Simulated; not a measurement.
Job for the program: R-CCSD(T)/aug-cc-pV(T+d)Z on CH3Cl (SMILES CCl). Files ending in .json are basis or fitting sets from the Basis Set Exchange.

Input for the program:
```yaml
crystal:
  periodic: [false, false, false]
  atoms:
    - {symbol: C, position_ang: [0.85262273, 0.17584936, 4.39570845]}
    - {symbol: Cl, position_ang: [-0.85756367, 0.61691841, 4.06547313]}
    - {symbol: H, position_ang: [1.33025685, -0.03828942, 3.44443798]}
    - {symbol: H, position_ang: [1.33012883, 1.01699408, 4.88897796]}
    - {symbol: H, position_ang: [0.85863117, -0.69921511, 5.03841506]}
basis:
  gaussian:
    orbitals: aug-cc-pV_T+d_Z.json
magnetization: {spin_polarized: false}
correlation: {method: ccsd_t, electrons: outside_noble_gas}
scf: {lower_state_search: off}
```

Output:

```
WARN dft: RAYON_NUM_THREADS=1 ignored (pool sized by the plan → 1); use --threads N
Functional definition: HF
these checks for a lower state are left out or cut short: stability, starts, cluster_reference, orbital_swaps, neighbouring_geometries, increment
integrals: 0.51 GiB planned
958 factors; integrals over basis functions are off by at most 6.5e-4 eV
mean field: 0.35 GiB planned
mean field evaluation 1: about -13581.8341 eV, gradient 1.6e1 eV
mean field evaluation 2: about -13581.8349 eV, gradient 1.6e1 eV
mean field evaluation 4: about -13582.5441 eV, gradient 1.8e0 eV
mean field evaluation 8: about -13582.5551 eV, gradient 4.9e-5 eV
mean field -13582.55505873 eV, -499.1496918219 hartree, gradient 5.0e-6 eV, S^2 0.000000; 0 other end points of the search recorded, 0 dependent functions left out
6 core orbitals not correlated
reference -13582.55505873 eV, -499.1496918219 hartree; 7, 7 occupied and 157, 157 virtual orbitals, 958 factors
second order -10.36606354 eV of doubles, -0.00000000 eV of singles
coupled cluster: 1.33 GiB planned
cycle   1  -10.91210391 eV  change   -5.5e-1 eV  update   5.9e-2
cycle   2  -11.16269108 eV  change   -2.5e-1 eV  update   1.7e-2
cycle   3  -11.19897417 eV  change   -3.6e-2 eV  update   6.5e-3
cycle   4  -11.19711352 eV  change    1.9e-3 eV  update   1.5e-3
cycle   5  -11.19722650 eV  change   -1.1e-4 eV  update   4.5e-4
cycle   6  -11.19728325 eV  change   -5.7e-5 eV  update   1.3e-4
cycle   7  -11.19728230 eV  change    9.5e-7 eV  update   4.5e-5
cycle   8  -11.19729298 eV  change   -1.1e-5 eV  update   1.4e-5
perturbative correction -0.45343200 eV, -0.0166633188 hartree
Total energy: -13594.20578372 eV, -499.5778480679 hartree
Checks for a lower state left out: stability, starts, cluster_reference, orbital_swaps, neighbouring_geometries, increment
```

Self-consistency was reached.

Cost: about 23 core-seconds (a rough figure).
